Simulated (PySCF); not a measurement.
C₂H₄F, SMILES [CH2]CF, multiplicity 2. Atoms are numbered in the order given.

```xyz
7

C      1.2239     0.0907     0.2279
C     -0.2299     0.3084     0.3656
F     -0.9306    -0.4109    -0.6195
H      1.6007    -0.9054     0.0322
H      1.9254     0.8973     0.3970
H     -0.4985     1.3627     0.2554
H     -0.6157    -0.0513     1.3301
```
Charge 0, spin multiplicity 2.

Coordinates come from a TPSSh-D3(BJ)/def2-TZVP optimisation. The isomer is the one that the SMILES or the coordinates give; other isomers of the formula were not compared.

Two levels are set side by side: PBE/pcH-1 (PySCF) and PBE0/pcH-1 (PySCF). Contact hyperfine couplings, same geometry. Differences are taken from unrounded values.

```csv
quantity,PBE0
"A(iso) of 13C, atom C1 (MHz)",94.9
"A(iso) of 13C, atom C2 (MHz)",-37.7
"A(iso) of 19F, atom F3 (MHz)",130.4
"A(iso) of 1H, atom H4 (MHz)",-68.4
"A(iso) of 1H, atom H5 (MHz)",-71.8
"A(iso) of 1H, atom H6 (MHz)",33.0
"A(iso) of 1H, atom H7 (MHz)",117.1
```

Problem. What does PBE give, and how far is it from PBE0? (An estimate is asked for; the answer gives what the named calculation found.)

Solution. 
```csv
quantity,PBE,PBE minus PBE0
"A(iso) of 13C, atom C1 (MHz)",79.8,-15.1
"A(iso) of 13C, atom C2 (MHz)",-30.7,7.0
"A(iso) of 19F, atom F3 (MHz)",140.2,9.9
"A(iso) of 1H, atom H4 (MHz)",-58.4,9.9
"A(iso) of 1H, atom H5 (MHz)",-61.9,9.9
"A(iso) of 1H, atom H6 (MHz)",35.9,2.9
"A(iso) of 1H, atom H7 (MHz)",123.8,6.6
```

Rough cost on one machine, each run with all the roots and properties that it gave: PBE0 against PBE within a factor of 2.
